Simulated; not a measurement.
Molecule: sum formula BNH, net charge 1, singlet state. SMILES of the parent species: N=[B]
Coordinates optimised at B3LYP-D3(BJ)/def2-TZVP:
```
N
B 1 1.1994
H 1 1.0104 2 180.00
```
Charge +1, spin multiplicity 1.

Parts of the frozen-core correlation energy in STO-3G (hartree). Frozen orbitals: 2; correlated occupied orbitals by spin: 4 and 4; virtual: 5 and 5. No spin-orbit coupling. No relativistic terms. The restricted reference is unstable.

```csv
term,value
reference (HF),-78.23571
MP2 opposite-spin,-0.09971
MP2 same-spin,(withheld)
CCSD correlation,(withheld)
(T),(withheld)
FCI minus CCSD(T),-0.00155
T1 diagnostic,0.020
largest doubles amplitude,0.136
```

Problem. Some entries are withheld; supply them.

Solution. 
- MP2 same-spin, value: -0.02828
- CCSD correlation, value: -0.13933
- (T), value: -0.00333
